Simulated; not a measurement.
An input for the program (Bi2Se3 (Guanajuatite)):

```yaml
crystal:
  lattice:
    - [11.83, 0.0, 0.0]
    - [0.0, 4.09, 0.0]
    - [0.0, 0.0, 11.62]
  atoms:
    - { symbol: Bi, position: [0.5142425949, 0.25, 0.1715036437] }
    - { symbol: Bi, position: [0.9857574051, 0.75, 0.6715036437] }
    - { symbol: Bi, position: [0.0142425949, 0.25, 0.3284963563] }
    - { symbol: Bi, position: [0.4857574051, 0.75, 0.8284963563] }
    - { symbol: Bi, position: [0.6557159474, 0.75, 0.4614282578] }
    - { symbol: Bi, position: [0.8442840526, 0.25, 0.9614282578] }
    - { symbol: Bi, position: [0.1557159474, 0.75, 0.0385717422] }
    - { symbol: Bi, position: [0.3442840526, 0.25, 0.5385717422] }
    - { symbol: Se, position: [0.6258073908, 0.75, 0.0535723304] }
    - { symbol: Se, position: [0.8741926092, 0.25, 0.5535723304] }
    - { symbol: Se, position: [0.1258073908, 0.75, 0.4464276696] }
    - { symbol: Se, position: [0.3741926092, 0.25, 0.9464276696] }
    - { symbol: Se, position: [0.716869522, 0.25, 0.30268878] }
    - { symbol: Se, position: [0.783130478, 0.75, 0.80268878] }
    - { symbol: Se, position: [0.216869522, 0.25, 0.19731122] }
    - { symbol: Se, position: [0.283130478, 0.75, 0.69731122] }
    - { symbol: Se, position: [0.4454920794, 0.75, 0.3672353527] }
    - { symbol: Se, position: [0.0545079206, 0.25, 0.8672353527] }
    - { symbol: Se, position: [0.9454920794, 0.75, 0.1327646473] }
    - { symbol: Se, position: [0.5545079206, 0.25, 0.6327646473] }
kpoints:
  mp_grid: { grid: [2, 6, 2] }
hamiltonian:
  xc: r2scan
scf:
  occupations: { method: fixed }
gw:
  n_empty_bands: 913
  ecut_chi: 150
  qp_bands: [v1, c1]
  qp_kpoints: []
  bse:
    transition_bands: [v30, c10]
    qp_source: scissors
    spin: both
    broadening: 0.15
    e_max: 5
    de: 0.05
    n_excitons: 12
    scissors: 0.162
```

```sh
dft run input.yaml --threads 16 --pin off --max-ram 82944MiB --backend cuda --events-out ev --progress --plain --runs-dir out --devices 1 --max-vram 78GiB
```

How long will it take on 1 × NVIDIA GB200 (shared by 2 runs) with 16 threads of Arm Neoverse V2, shared host, and how much memory?

It took 2 min; on shared hardware allow 59 s to 3.9 min. Peak host memory was 14 GiB. The sizes that set the cost: 14299 plane waves a state, 16 irreducible k points, 1069 bands summed, 2337 plane waves in the screening, 7368 rows in the electron-hole matrix and 8 SCF cycles.

The kernel grows as the square of the matrix size, and full diagonalisation as its cube.

[Paths, hosts, dates, memory and timing lines, banners, echoed tables and standing remarks are left out of the program output.]

[Logs are printed without paths, hosts, clocks, repeated set-up lines and the standing remarks that a program may print on its own settings, such as how far it seeks lower states.]

[Runs of the session that timed out or met a known fault of the program may be left out.]

[Cells called generated may have been cut or substituted from an entry of the Crystallography Open Database or the Materials Project.]

[Hosts, paths, dates, database ids (printed as entryN), source tags and the programs' standing remarks are cut or masked in the printed files.]
